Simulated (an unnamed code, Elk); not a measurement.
**Optical response of LaYCl2 (model structure)**

Aim: the dielectric function of LaYCl2 (model structure), and the optical constants that follow from it. The structure is a model built here, which may or may not match a known phase. It was built so: 1 of the 2 Y atoms of the cell replaced by La in the R-3m structure of YCl. The cell is first relaxed with the unnamed code.

Main program and level: Elk 11.2.3 (patched build); DFT, PBE, all-electron APW+lo, Dirac cores, scalar-relativistic bands, independent-particle optical response without local fields.

Report form: the programs' logs are mostly left out.

### Step 1. The structure

The structure is trigonal, space group R3m (No. 160). Conventional cell: a = 3.851 Å, b = 3.851 Å, c = 28.246 Å, α = 90.00°, β = 90.00°, γ = 120.00°. La has 3 Cl at 2.82 Å nearest. Nearest to Y lie 3 Cl at 2.82 Å. Cl has 3 Y at 2.82 Å nearest. Nearest to Cl lie 3 La at 2.82 Å. 1 of the 2 Y atoms of the cell replaced by La in the R-3m structure of YCl. Farther neighbours and most contacts between anions are not listed.

Coordinates:

```cif
data_structure
_symmetry_space_group_name_H-M 'R3m:H'
_symmetry_Int_Tables_number 160
_cell_length_a 3.8506
_cell_length_b 3.8506
_cell_length_c 28.2461
_cell_angle_alpha 90.000
_cell_angle_beta 90.000
_cell_angle_gamma 120.000
_cell_volume 362.70
loop_
_atom_site_label
_atom_site_type_symbol
_atom_site_symmetry_multiplicity
_atom_site_Wyckoff_symbol
_atom_site_fract_x
_atom_site_fract_y
_atom_site_fract_z
_atom_site_occupancy
La1 La 3 a 0.00000 0.00000 0.21683 1
Y1 Y 3 a 0.66667 0.33333 0.11650 1
Cl1 Cl 3 a 0.33333 0.66667 0.05497 1
Cl2 Cl 3 a 0.33333 0.66667 0.27837 1
```

### Step 2. Relaxation

The structure was built or cut out here, so it is relaxed before any spectrum is computed.

This step: DFT, PBE, plane-wave PAW, default files, scalar-relativistic, relaxation (unnamed code).

File input.yaml:

```yaml
crystal:
  lattice:
    - [1.9253025589, 1.1115739506, 9.41537243]
    - [-1.9253025589, 1.1115739506, 9.41537243]
    - [0.0, -2.2231479013, 9.41537243]
  atoms:
    - { symbol: La, position: [0.78317, 0.78317, 0.78317] }
    - { symbol: "Y", position: [0.21683, 0.21683, 0.21683] }
    - { symbol: Cl, position: [0.6117, 0.6117, 0.6117] }
    - { symbol: Cl, position: [0.3883, 0.3883, 0.3883] }
kpoints:
  mp_grid: { grid: [7, 7, 7] }
scf:
  occupations: { method: fermi_dirac, width: 0.05 }
hamiltonian:
  xc: pbe
output:
  forces: true
  stress: true
relax:
  f_tol: 0.02
  max_steps: 50
  cell: {}
```

On the command line:

```
dft run input.yaml --threads 2 --pin off --max-ram 5120MiB --backend cpu --events-out ev --progress --plain --runs-dir out
```

Elapsed: 52 s, on 2 threads of Arm Neoverse V2, shared host; peak memory 0.44 GiB; 1.7 min of CPU time.

Relaxation path:

```
step  energy less that of the first step (eV)  largest force component (eV/Å)  pressure (GPa)  volume (Å³)
   1                                   0.0000                          0.7757            2.49       120.90
   2                                  -0.0497                          0.5879           -0.85       129.22
   3                                  -0.1059                          0.1321            0.11       126.18
   4                                  -0.1194                          0.0434            0.10       128.80
   5                                  -0.1255                          0.0587            0.07       130.40
   6                                  -0.1273                          0.0265            0.04       132.53
   7                                  -0.1275                          0.0018            0.00       133.46
   8                                  -0.1275                          0.0011            0.00       133.76
  9*                                  -0.1284                          0.0009            0.02       133.76
```

Relaxation steps marked * repeat the geometry before them on a plane-wave basis chosen anew for their cell, so energy and pressure can jump there.

The run keeps the 6 symmetry operations that it works with, so distortions that break them were not tested.

```
conventional cell, symmetrised  before   after   change
                         a (Å)   3.851   3.864   +0.4 %
                         b (Å)   3.851   3.864   +0.4 %
                         c (Å)  28.246  31.030   +9.9 %
              volume (Å³/atom)   30.22   33.44  +10.6 %
```

The atoms that moved most (Å, as changes of fractional coordinates times the final cell):

```
atom     dx     dy      dz  length
 Cl3  0.000  0.000  -0.211   0.211
 Cl4  0.000  0.000   0.119   0.119
 La1  0.000  0.000   0.095   0.095
```

The relaxed structure:

```xyz
4
Lattice="1.9321 1.1155 10.3432 -1.9321 1.1155 10.3432 0.0000 -2.2310 10.3432" Properties=species:S:1:pos:R:3 pbc="T T T"
La    0.0000    0.0000   24.3967
Y     0.0000    0.0000    6.7249
Cl    0.0000    0.0000   18.7694
Cl    0.0000    0.0000   12.1681
```

The relaxation ends with a largest force component of 8.8e-4 eV/Å and a pressure of 0.02 GPa.

### Step 3. Ground state

First the ground state: is it a metal or has it a gap?

This step: DFT, PBE, all-electron APW+lo, Dirac cores, scalar-relativistic bands, ground state (Elk 11.2.3 (patched build)).

File elk.in:

```
tasks
  0
  120

xctype
  20

nempty
  8

lorbcnd
  .true.

rgkmax
  7.0

swidth
  0.0018375

maxscl
  100

epsengy
  1e-05

sppath
  './'

avec
  3.651168889707 2.108003341297 19.545797739385
  -3.651168889707 2.108003341297 19.545797739385
  0.000000000000 -4.216006682689 19.545797739375

atoms
  3
  'La.in'
  1
  0.786240552100 0.786240552100 0.786240552100   0.000 0.000 0.000
  'Y.in'
  1
  0.216727120200 0.216727120200 0.216727120200   0.000 0.000 0.000
  'Cl.in'
  2
  0.604886733500 0.604886733500 0.604886733500   0.000 0.000 0.000
  0.392145594200 0.392145594200 0.392145594200   0.000 0.000 0.000

ngridk
  6 6 6
```

On the command line:

```
OMP_NUM_THREADS=2 elk
```

This step gave:

| Property | Result |
| --- | --- |
| total energy | -12807 Ha |
| Fermi energy | 4.396 eV |
| DOS at the Fermi level | 5.859 states/eV/cell |

There are states at the Fermi level within the smearing, so the occupations stay smeared and the carriers get a Drude term.

### Step 4. Independent particles

With the density converged, the vertical transitions are summed over the zone.

This step: DFT, PBE, all-electron APW+lo, Dirac cores, scalar-relativistic bands, independent-particle optical response without local fields (Elk 11.2.3 (patched build)).

elk.in, as its differences from that of step 3:

```diff
@@ -1,4 +1,10 @@
 tasks
-  0
-  120
+  121
+
+optcomp
+  1 1
+  3 3
+
+intraband
+  .true.
 
@@ -17,9 +23,7 @@
 swidth
-  0.0018375
+  0.0073499
 
-maxscl
-  100
-
-epsengy
-  1e-05
+wplot
+  400 100 0
+  0.0 1.10248
```

On the command line:

```
OMP_NUM_THREADS=2 elk
```

This step gave:

| Quantity | Value |
| --- | --- |
| Drude plasma energy, first axis | 1.320 eV |

The Im ε has structure finer than the step of the table below, so its rows give means over 0.5 eV, whole bins alone (the curve runs from 0.3 to 13.6 eV). Peaks (eV: height): E ∥ x 1.65: 6.63, 3.15: 5.29, 5.47: 4.13; E ∥ z 1.65: 9.02, 6.22: 4.88.

Sum at mesh points, not converged in k. Im ε against photon energy; means over each step:

```
photon energy (eV)  E ∥ x  E ∥ z
               1.0   5.96   4.94
               1.5   6.02   8.52
               2.0   5.07   5.18
               2.5   4.51   2.68
               3.0   4.93   1.87
               3.5   3.87   1.76
               4.0   2.65   1.82
               4.5   3.53   2.52
               5.0   3.81   2.95
               5.5   3.90   3.68
               6.0   2.90   4.45
               6.5   2.47   3.45
               7.0   2.37   2.94
               7.5   2.41   3.31
               8.0   2.50   3.59
               8.5   2.70   3.30
               9.0   2.47   2.93
               9.5   1.97   2.36
              10.0   1.60   1.61
              10.5   1.34   1.32
              11.0   1.38   1.40
              11.5   1.27   1.57
              12.0   1.41   1.38
              12.5   1.63   1.34
              13.0   1.38   1.17
```

Values under 1 per cm are given as 1; sum at mesh points, not converged in k. The absorption coefficient by photon energy:

```
photon energy (eV)  E ∥ x (1/cm)  E ∥ z (1/cm)
             0.525         1.9e5         29347
             0.975         1.4e5         63385
             1.500         1.9e5         2.3e5
             2.025         2.3e5         2.8e5
             2.475         2.7e5         2.2e5
             3.000         3.6e5         1.6e5
             3.525         4.1e5         1.7e5
             3.975         3.1e5         1.8e5
             4.500         4.3e5         2.8e5
             5.025         5.4e5         3.8e5
             5.475         6.8e5         4.9e5
             6.000         6.5e5         6.6e5
             6.525         5.9e5         7.0e5
             6.975         6.1e5         6.6e5
             7.500         6.5e5         7.5e5
             8.025         7.2e5         9.5e5
             8.475         8.4e5         9.8e5
             9.000         9.6e5         1.1e6
             9.525         9.2e5         1.1e6
             9.975         8.5e5         9.5e5
            10.500         7.0e5         7.7e5
            11.025         7.8e5         7.7e5
            11.475         7.2e5         9.1e5
            12.000         7.8e5         8.8e5
            12.525         1.0e6         9.2e5
            12.975         9.3e5         8.7e5
            13.500         9.2e5         7.8e5
```

Sum at mesh points, not converged in k. Table of loss function −Im 1/ε at q → 0 by energy loss; read off at these points:

```
energy loss (eV)   E ∥ x   E ∥ z
           0.500  0.0446  0.0403
           0.750   0.111  0.0281
           1.000   0.152  0.0345
           1.250   0.116  0.0581
           1.500   0.103  0.0797
           1.750   0.133   0.121
           2.000   0.142   0.198
           2.250   0.145   0.247
           2.500   0.151   0.271
           2.750   0.146   0.232
           3.000   0.146   0.173
           3.250   0.178   0.153
           3.500   0.238   0.156
           3.750   0.272   0.110
           4.000   0.220   0.101
           4.250   0.171   0.109
           4.500   0.166   0.111
           4.750   0.192   0.127
           5.000   0.203   0.137
           5.250   0.209   0.127
           5.500   0.225   0.137
           5.750   0.284   0.151
           6.000   0.331   0.165
           6.250   0.348   0.194
           6.500   0.347   0.287
           6.750   0.339   0.266
           7.000   0.346   0.257
           7.250   0.335   0.244
           7.500   0.320   0.225
           7.750   0.335   0.236
           8.000   0.324   0.253
           8.250   0.328   0.285
           8.500   0.327   0.292
           8.750   0.346   0.298
           9.000   0.401   0.345
           9.250   0.462   0.381
           9.500   0.494   0.407
           9.750   0.565   0.501
          10.000   0.606   0.627
          10.250   0.676   0.706
          10.350   0.695   0.727
          10.500   0.662   0.741
          10.750   0.598   0.669
          11.000   0.605   0.608
          11.175   0.655   0.581
          11.250   0.644   0.563
          11.500   0.604   0.570
          11.750   0.538   0.640
          12.000   0.536   0.674
          12.250   0.487   0.677
          12.500   0.531   0.680
          12.750   0.637   0.759
          13.000   0.653   0.776
          13.250   0.698   0.880
          13.350   0.719   0.900
          13.500   0.751   0.855
```

The reflectivity at normal incidence has structure finer than the step of the table below, so its rows give means over 0.5 eV, whole bins alone (the curve runs from 0.3 to 13.6 eV). Peaks (eV: height): E ∥ x 1.65: 28.8, 3.23: 25.8, 5.55: 23.1, 8.93: 19.7, 12.60: 13.0; E ∥ z 1.65: 35.1, 6.30: 25.2, 9.60: 25.4.

Sum at mesh points, not converged in k. Reflectivity at normal incidence against photon energy; means over each step:

```
photon energy (eV)  E ∥ x (%)  E ∥ z (%)
               1.0       29.3       30.6
               1.5       27.0       33.8
               2.0       24.0       26.9
               2.5       22.0       14.5
               3.0       23.8       10.6
               3.5       21.2       10.9
               4.0       14.1       13.0
               4.5       18.1       15.6
               5.0       19.7       16.5
               5.5       22.1       19.1
               6.0       18.8       22.2
               6.5       14.9       20.0
               7.0       13.8       15.9
               7.5       13.8       17.6
               8.0       14.5       21.0
               8.5       16.9       21.5
               9.0       19.3       23.8
               9.5       17.7       24.4
              10.0       15.1       20.8
              10.5       10.7       13.3
              11.0       10.1       10.3
              11.5       8.22       12.4
              12.0       8.53       12.1
              12.5       12.0       12.1
              13.0       11.7       11.7
```

From ε follow the optical constants at some laser and lamp lines:

```
wavelength (nm)   n x    k x  R (%) x  1/α x   n z    k z  R (%) z   1/α z
           1550  1.85  2.041     39.7  61 nm  3.14  0.457     27.6  269 nm
           1064  2.29  1.168     24.8  73 nm  3.33  1.076     33.1   78 nm
            633  2.11  1.143     23.1  44 nm  1.77  1.497     28.6   34 nm
            450  2.10  1.054     21.6  34 nm  1.60  0.633     10.6   57 nm
            405  2.09  1.234     24.5  26 nm  1.75  0.499     10.4   65 nm
            365  1.68  1.260     23.4  23 nm  1.75  0.561     11.2   52 nm
            248  1.79  1.063     19.7  19 nm  2.04  0.741     16.6   27 nm
```

A polished face would reflect 22 % of daylight and look faintly orange (CIE x = 0.348, y = 0.354 under D65).

### Step 5. Results

| Quantity | Value |
| --- | --- |
| Drude plasma energy, first axis | 1.32 eV |

**Reading.** At this level (PBE, independent particles) LaYCl2 is a metal with a Drude plasma energy of 1.3 eV along x and 0.2 eV along z. The mesh is too coarse to trust the carriers' weight, the reflectivity or the colour to better than tens of per cent. The cell grew by 10.6 % in volume. Along x the bare Drude plasma energy is 1.3 eV; Re ε first rises through zero at 0.84 eV, far lower, because interband transitions screen the carriers. Im ε is 6.8 there, so the loss peak at that energy is weak. A polished face would reflect 22 % of daylight and look faintly orange (CIE x = 0.348, y = 0.354 under D65). The carriers' damping of 0.2 eV is typed, not computed; at 0.8 eV the carriers give 8 % of Im ε along the first axis; the rest comes from the sum over bands, which at low energy also holds close bands and the noise of the mesh. Spin-orbit coupling is left out although heavy atoms are present. The curves end at 14 eV, about where the summed bands run out. The cell grew by 11 % in the relaxation, which can come from the guessed start or, where layers or molecules are weakly bound, from the missing dispersion term; a larger cell lowers ε. The sum runs over mesh points 0.31 Å⁻¹ apart with no interpolation, so peaks are partly noise of the mesh, and the Drude plasma energy, a sum over the Fermi surface, isn't converged.

[Machine, clock and banner lines and Python warnings are left out of the logs.]

[Logs are printed without paths, hosts, clocks, repeated set-up lines and the standing remarks that a program may print on its own settings, such as how far it seeks lower states.]

[Hosts, paths, dates, database ids (printed as entryN), source tags and the programs' standing remarks are cut or masked in the printed files.]
